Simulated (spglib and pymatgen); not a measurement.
Space group I4/mcm (No. 140); a = b = 8.677 Å, c = 12.162 Å, α = β = γ = 90.00°

| atom | site | symmetry | x | y | z |
|---|---|---|---|---|---|
| La | 4a | 422 | 0.0000 | 0.0000 | 0.2500 |
| La | 8h | m.2m | 0.1658 | 0.3342 | 0.0000 |
| In | 16l | ..m | 0.3575 | 0.1425 | 0.1850 |
| Ge | 4c | 4/m.. | 0.0000 | 0.0000 | 0.0000 |

Question: Decompose the zone-centre vibrations into irreducible representations and say which are IR or Raman active.

Answer: Point group 4/mmm, 16 atoms in the primitive cell, 48 modes. Γ = 3A1g + 3A2g + 2B1g + 3B2g + 5Eg + 2A1u + 5A2u + 3B1u + B2u + 8Eu. Acoustic: A2u + Eu. IR active: 4A2u + 7Eu. Raman active: 3A1g + 2B1g + 3B2g + 5Eg. Silent: 3A2g + 2A1u + 3B1u + B2u. (Labels as in phonopy's character tables, standard setting.)

Coordinates from mp-1189294 of the Materials Project (computed, not measured). By spglib and pymatgen, symprec 0.01 Å.
